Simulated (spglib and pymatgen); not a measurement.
# SrRhF6: a form to analyse

```cif
data_F18Rh3Sr3
_chemical_formula_sum 'Sr3 Rh3 F18'
_space_group_name_H-M_alt 'R-3m :H'
_space_group_IT_number 166
_space_group_name_Hall '-R 3 2"'
_cell_length_a 7.20797
_cell_length_b 7.20797
_cell_length_c 6.95152
_cell_angle_alpha 90.000
_cell_angle_beta 90.000
_cell_angle_gamma 120.000
loop_
_atom_site_label
_atom_site_type_symbol
_atom_site_symmetry_multiplicity
_atom_site_Wyckoff_symbol
_atom_site_fract_x
_atom_site_fract_y
_atom_site_fract_z
_atom_site_occupancy
Sr1 Sr 3 b 0.00000 0.00000 0.50000 1
Rh1 Rh 3 a 0.00000 0.00000 0.00000 1
F1 F 18 h 0.12086 0.24173 0.16979 1
```

Problem. Compute the powder pattern for Fe Kα radiation (λ = 1.93735 Å).

Solution. Simulated powder pattern, Fe Kα, λ = 1.93735 Å (kinematic, ideal powder, no thermal factors, no anomalous dispersion; the 30 strongest lines at most, above 1 %, up to 2θ = 90°):

```tsv
2θ (°)	d (Å)	I/Imax (%)	hkl
24.08	4.645	7.2	(1 0 -1 1)
31.18	3.604	100	(1 1 -2 0)
37.20	3.037	58	(0 1 -1 2)
39.78	2.847	7.4	(0 2 -2 1)
49.31	2.322	20	(2 0 -2 2)
49.42	2.317	2.8	(0003)
51.39	2.234	3.8	(2 1 -3 1)
55.49	2.081	12	(3 0 -3 0)
59.50	1.952	67	(1 2 -3 2)
65.04	1.802	18	(2 2 -4 0)
70.42	1.680	1.6	(1 3 -4 1)
70.70	1.674	10	(1 0 -1 4)
77.38	1.550	13	(3 1 -4 2)
77.47	1.548	2.0	(3 0 -3 3)+(0 3 -3 3)
79.28	1.518	5.1	(0 2 -2 4)
85.75	1.424	9.4	(0 4 -4 2)
87.62	1.399	23	(2 1 -3 4)
```

Coordinates from mp-9926 of the Materials Project (computed, not measured). Worked out with spglib and pymatgen to 0.01 Å.
